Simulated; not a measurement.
Gas-phase reaction in SMILES: [CH2]B(O)O -> COB[O]
Geometries: B3LYP-D3(BJ)/def2-TZVP minima from the program, one conformer each, not searched for the lowest. Frequencies are from the program.

Wanted: isomerisation energy (enthalpy at 298 K, with B3LYP-D3(BJ) rigid-rotor harmonic-oscillator terms), in eV. Cores are frozen in the correlated levels unless marked. UHF or UKS for open shells. No spin-orbit coupling. No relativistic terms. CBS(X,Y): correlation extrapolated as X^-3; Hartree-Fock from the larger set.

Level to compare with: CCSD(T)/CBS(cc-pVTZ,cc-pVQZ), 1.73 eV. It is a level with limits of its own, and the differences hold the functionals' basis error too.

Question: Rank these functionals by how close they come to CCSD(T)/CBS(cc-pVTZ,cc-pVQZ), closest first: wB97X-V/def2-TZVPD; BLYP/def2-TZVPD; LC-wPBE/def2-TZVPD; HSE06/def2-TZVPD.

Answer: LC-wPBE/def2-TZVPD (range-separated hybrid, 1.66 eV, difference -0.07), HSE06/def2-TZVPD (screened hybrid, 1.57 eV, difference -0.16), wB97X-V/def2-TZVPD (range-separated hybrid with VV10, 1.50 eV, difference -0.23), BLYP/def2-TZVPD (GGA, 1.36 eV, difference -0.37)
